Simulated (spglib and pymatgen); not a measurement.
**Cd3Pt: a form to analyse**

Space group I4/mmm (No. 139); a = b = 4.152 Å, c = 8.631 Å, α = β = γ = 90.00°

```json
[
 {"atom": "Cd", "site": "4d", "symmetry": "-4m2", "x": "0.0000", "y": "0.5000", "z": "0.2500"},
 {"atom": "Cd", "site": "2b", "symmetry": "4/mmm", "x": "0.0000", "y": "0.0000", "z": "0.5000"},
 {"atom": "Pt", "site": "2a", "symmetry": "4/mmm", "x": "0.0000", "y": "0.0000", "z": "0.0000"}
]
```

Q: Compute the powder pattern for Cu Kα radiation (λ = 1.54184 Å).

A: Simulated powder pattern, Cu Kα, λ = 1.54184 Å (kinematic, ideal powder, no thermal factors, no anomalous dispersion; the 30 strongest lines at most, above 1 %, up to 2θ = 90°):

```json
[
 {"2θ (°)": "20.58", "d (Å)": "4.316", "I/Imax (%)": "2.2", "hkl": "(002)"},
 {"2θ (°)": "23.78", "d (Å)": "3.742", "I/Imax (%)": "6.5", "hkl": "(101)"},
 {"2θ (°)": "30.45", "d (Å)": "2.936", "I/Imax (%)": "1.8", "hkl": "(110)"},
 {"2θ (°)": "37.03", "d (Å)": "2.427", "I/Imax (%)": "100", "hkl": "(112)"},
 {"2θ (°)": "38.05", "d (Å)": "2.365", "I/Imax (%)": "2.1", "hkl": "(103)"},
 {"2θ (°)": "41.86", "d (Å)": "2.158", "I/Imax (%)": "18", "hkl": "(004)"},
 {"2θ (°)": "43.60", "d (Å)": "2.076", "I/Imax (%)": "31", "hkl": "(200)"},
 {"2θ (°)": "48.67", "d (Å)": "1.871", "I/Imax (%)": "1.1", "hkl": "(202)"},
 {"2θ (°)": "50.26", "d (Å)": "1.815", "I/Imax (%)": "2.0", "hkl": "(211)"},
 {"2θ (°)": "59.23", "d (Å)": "1.560", "I/Imax (%)": "1.3", "hkl": "(213)"},
 {"2θ (°)": "62.04", "d (Å)": "1.496", "I/Imax (%)": "22", "hkl": "(204)"},
 {"2θ (°)": "63.36", "d (Å)": "1.468", "I/Imax (%)": "10", "hkl": "(220)"},
 {"2θ (°)": "73.28", "d (Å)": "1.292", "I/Imax (%)": "13", "hkl": "(116)"},
 {"2θ (°)": "75.72", "d (Å)": "1.256", "I/Imax (%)": "24", "hkl": "(312)"},
 {"2θ (°)": "78.86", "d (Å)": "1.214", "I/Imax (%)": "11", "hkl": "(224)"}
]
```

Coordinates from mp-1183641 of the Materials Project (computed, not measured). (spglib and pymatgen; tolerance 0.01 Å.)
